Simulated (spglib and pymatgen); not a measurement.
Space group C2/m (No. 12); a = 15.1085 Å, b = 4.1826 Å, c = 9.8916 Å, α = γ = 90.00°, β = 130.72°

| atom | site | symmetry | x | y | z |
|---|---|---|---|---|---|
| Ce | 4i | m | 0.1304 | 0.0000 | 0.3114 |
| Ce | 4i | m | 0.1714 | 0.0000 | 0.7302 |
| P | 4i | m | 0.4500 | 0.0000 | 0.5458 |
| P | 4i | m | 0.1495 | 0.0000 | 0.0352 |
| Au | 4i | m | 0.4129 | 0.0000 | 0.1251 |
| O | 4i | m | 0.2749 | 0.0000 | 0.6269 |

Question: Which reflections appear in the electron diffraction pattern down [101]?

Answer: one of each Friedel pair, out to 0.81 1/Å (kinematic intensities, thin crystal, no double diffraction; above 0.5 % of the strongest):

| hkl | g (1/Å) | d (Å) | I (%) |
|---|---|---|---|
| 2 0 -2 | 0.202 | 4.946 | 5.2 |
| 1 1 -1 | 0.260 | 3.852 | 0.7 |
| 1 -1 -1 | 0.260 | 3.852 | 0.7 |
| 3 1 -3 | 0.386 | 2.589 | 7.3 |
| 3 -1 -3 | 0.386 | 2.589 | 7.3 |
| 4 0 -4 | 0.404 | 2.473 | 1.0 |
| 020 | 0.478 | 2.091 | 100 |
| 2 2 -2 | 0.519 | 1.926 | 2.8 |
| 2 -2 -2 | 0.519 | 1.926 | 2.8 |
| 5 1 -5 | 0.559 | 1.788 | 1.5 |
| 5 -1 -5 | 0.559 | 1.788 | 1.5 |
| 7 1 -7 | 0.747 | 1.339 | 6.2 |
| 7 -1 -7 | 0.747 | 1.339 | 6.2 |
| 3 3 -3 | 0.779 | 1.284 | 1.1 |
| 3 -3 -3 | 0.779 | 1.284 | 1.1 |
| 8 0 -8 | 0.809 | 1.236 | 7.2 |

Structure: Materials Project mp-1103201, relaxed with DFT. By spglib and pymatgen, symprec 0.01 Å.
